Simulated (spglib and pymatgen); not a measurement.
## Yb(FeP$_{3}$)$_{4}$: a form to analyse

Given:

```
CELL_PARAMETERS angstrom
     -3.89058     3.89058     3.89058
      3.89058    -3.89058     3.89058
      3.89058     3.89058    -3.89058
ATOMIC_POSITIONS crystal
  Yb 0.00000 0.00000 0.00000
  Fe 0.50000 0.00000 0.00000
  Fe 0.00000 0.50000 0.00000
  Fe 0.50000 0.50000 0.50000
  Fe 0.00000 0.00000 0.50000
  P  0.15029 0.79687 0.64658
  P  0.84971 0.20313 0.35342
  P  0.15029 0.50371 0.35342
  P  0.84971 0.49629 0.64658
  P  0.64658 0.15029 0.79687
  P  0.35342 0.84971 0.20313
  P  0.35342 0.15029 0.50371
  P  0.64658 0.84971 0.49629
  P  0.79687 0.64658 0.15029
  P  0.20313 0.35342 0.84971
  P  0.50371 0.35342 0.15029
  P  0.49629 0.64658 0.84971
```

Problem. Determine the space group and list the independent atoms.

Solution. Cubic, point group m-3, Pearson symbol cI34; the primitive cell holds 17 atoms. Sites, in one of the equivalent choices of origin:

Space group Im-3 (No. 204); a = 7.7812 Å, b = 7.7812 Å, c = 7.7812 Å, α = 90.00°, β = 90.00°, γ = 90.00°

```csv
atom,site,symmetry,x,y,z
Yb,2a,m-3.,0.0000,0.0000,0.0000
Fe,8c,.-3.,0.2500,0.2500,0.2500
P,24g,m..,0.0000,0.1503,0.3534
```

The structure is the DFT-relaxed one (GGA, GGA+U or r2SCAN) of Materials Project entry mp-12956. Analysis: spglib and pymatgen, 0.01 Å.
